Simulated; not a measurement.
Input and output of a self-consistent single point for ZrO2 (I4mm, 3 atoms in the cell) (unnamed code).

Level of theory: PBE, PAW files (plane waves; the unnamed code).

The change in words: lattice scaled by 0.98; basis.ecutwfc: 420 eV → 460 eV. Reference geometry:
```
CELL_PARAMETERS angstrom
      0.00000     2.55773     2.55773
      2.55773     0.00000     2.55773
      2.55773     2.55773     0.00000
ATOMIC_POSITIONS crystal
  Zr 0.00977 0.00977 0.99023
  O  0.25000 0.25000 0.25000
  O  0.75000 0.75000 0.75000
```

Reference input (self-consistent single point, DFT, PBE, plane waves, PAW files): basis.ecutwfc = 420 eV; kpoints.mp_grid.grid = 8 8 8; hamiltonian.xc = pbe; hamiltonian.pseudopotentials = {kind: paw} (the program's default PAW files); scf.occupations.method = fermi_dirac; scf.occupations.width = 0.01 eV. This run's input differs from it in these lines:

Input for the unnamed code:
```diff
@@ -3,5 +3,5 @@
   lattice:
-    - [0.000000, 2.557725, 2.557725]
-    - [2.557725, 0.000000, 2.557725]
-    - [2.557725, 2.557725, 0.000000]
+    - [0.000000, 2.506570, 2.506570]
+    - [2.506570, 0.000000, 2.506570]
+    - [2.506570, 2.506570, 0.000000]
   atoms:
@@ -11,3 +11,3 @@
 basis:
-  ecutwfc: 420.0
+  ecutwfc: 460.0
 kpoints:
```

Output, abridged:

```
SCF iter   1: F=—  HF=-5323.898749 eV  |F-HF|=—  |Δ(HF+E_count)|=         —  Δρ=6.53e-2  dr2=1.32e0  ethr=3.10e-3  ⟨swp⟩=6.0  Hψ=4627  notcnv=0
all-band conjugate gradients solve this SCF's bands
preconditioner: auto → none
SCF iter   2: F=—  HF=-5323.715733 eV  |F-HF|=—  |Δ(HF+E_count)|=   1.83e-1  Δρ=2.62e-2  dr2=1.34e-1  ethr=3.10e-3  ⟨swp⟩=2.7  Hψ=2066  notcnv=0
SCF iter   3: F=—  HF=-5323.751368 eV  |F-HF|=—  |Δ(HF+E_count)|=   3.56e-2  Δρ=6.86e-3  dr2=1.26e-2  ethr=5.59e-4  ⟨swp⟩=2.0  Hψ=1180  notcnv=0
SCF iter   4: F=—  HF=-5323.755455 eV  |F-HF|=—  |Δ(HF+E_count)|=   4.09e-3  Δρ=5.81e-4  dr2=4.57e-5  ethr=5.23e-5  ⟨swp⟩=2.3  Hψ=1540  notcnv=0
SCF iter   5: F=—  HF=-5323.755584 eV  |F-HF|=—  |Δ(HF+E_count)|=   1.29e-4  Δρ=1.43e-4  dr2=1.48e-6  ethr=1.90e-7  ⟨swp⟩=2.0  Hψ=1638  notcnv=0
SCF iter   6: F=-5323.755587 eV  HF=-5323.755587 eV  |F-HF|=2.39e-9  |Δ(HF+E_count)|=   2.45e-6  Δρ=7.17e-6  dr2=1.11e-8  ethr=4.17e-10  ⟨swp⟩=6.5  Hψ=4704  notcnv=0
SCF 1 converged in 6 iterations: F = -5323.755587 eV  dr2 = 1.11e-8
Free energy (F): -5323.755587 eV
Internal energy: -5323.755587 eV  (E = F + TS)
E sigma→0 (E₀):  -5323.755587 eV
Fermi energy:    14.610532 eV
--- Forces (eV/Å), atoms counted from 1 ---
  atom   1  Zr     0.00000000     0.00000000    -0.35174528
  atom   2  O     -0.00000000    -0.00000000     0.17588652
  atom   3  O     -0.00000000     0.00000000     0.17588652
--- Stress (GPa, compression-positive) ---
       16.650241       0.000000       0.000000
        0.000000      16.650241       0.000000
        0.000000       0.000000      16.557580
  P = ⅓ Tr σ = 16.6194 GPa (166.194 kbar)
  The stress holds the Pulay correction. Without it, at fixed plane waves, as pw.x and ABINIT print it: P = 16.5630 GPa
```

The run converged in 6 iterations. Against the reference run the free energy rises by 31.2 meV/atom, the pressure goes from 0.31 to 16.62 GPa, the largest force goes from 0.211 to 0.352 eV/Å and the gap on the mesh goes from 3.313 to 3.479 eV.

The starting cell has typed, rounded lattice constants, without a prior relaxation at this level. Its lattice was rescaled by up to half a per cent. One atom was moved a little off its site on purpose. For this run, on top of that: lattice scaled by 0.98. The unnamed code's pressure includes its estimate of the finite-basis (Pulay) stress.
